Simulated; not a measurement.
A geometry relaxed with B3LYP-D3(BJ)/def2-TZVP, charge 0, multiplicity 1:

```xyz
9

C     -0.5318     0.1942     0.5090
O     -1.0409    -1.0628     0.1105
H     -0.4317     0.1604     1.5978
H      1.1900     1.5253     0.1502
C      0.8141     0.5266    -0.0907
H     -1.3487    -1.0018    -0.8007
H      1.0587    -1.1281    -0.9423
N      1.5227    -0.2229    -0.8183
H     -1.2325     1.0092     0.2845
```

### Question
Write the SMILES of this molecule.

### Answer
`[H]/N=C\CO`
